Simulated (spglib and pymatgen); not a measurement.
```yaml
crystal:
  lattice:
    - [-2.17577, 2.17577, 7.88647]
    - [2.17577, -2.17577, 7.88647]
    - [2.17577, 2.17577, -7.88647]
  atoms:
    - { symbol: Er, position: [0.66765, 0.66765, 0.00000] }
    - { symbol: Er, position: [0.33235, 0.33235, 0.00000] }
    - { symbol: Mg, position: [0.00000, 0.50000, 0.50000] }
    - { symbol: Mg, position: [0.50000, 0.00000, 0.50000] }
    - { symbol: Sn, position: [0.13677, 0.13677, 0.00000] }
    - { symbol: Sn, position: [0.86323, 0.86323, 0.00000] }
```

### Question
Give the reciprocal lattice vectors (with 2π) and the volume of the Brillouin zone.

### Answer
rows in 1/Å:
```
0.0000  1.4439  0.3984
1.4439  0.0000  0.3984
1.4439  1.4439  0.0000
```

Zone volume 1.661 Å⁻³.

### Question
How many irreducible k-points remain of a Γ-centred 14×14×14 mesh, with time reversal?

### Answer
244 of 2744.

### Question
Give a standard band path and its points in this reciprocal basis.

### Answer
This is not unique; one that fits is the path of Hinuma et al. (seekpath, lattice type tI2): Γ–X, X–P, P–N, N–Γ, Γ–M, M–S, S_0–Γ, X–R, G–M.

```tsv
point	k1	k2	k3
Γ	0.0000	0.0000	0.0000
X	0.0000	0.0000	0.5000
P	0.2500	0.2500	0.2500
N	0.0000	0.5000	0.0000
M	0.5000	0.5000	-0.5000
S	0.2690	0.7310	-0.2690
S_0	-0.2690	0.2690	0.2690
R	-0.0381	0.0381	0.5000
G	0.5000	0.5000	-0.0381
```

Structure: Materials Project mp-862993, relaxed with DFT. Analysis: spglib and pymatgen, 0.01 Å.
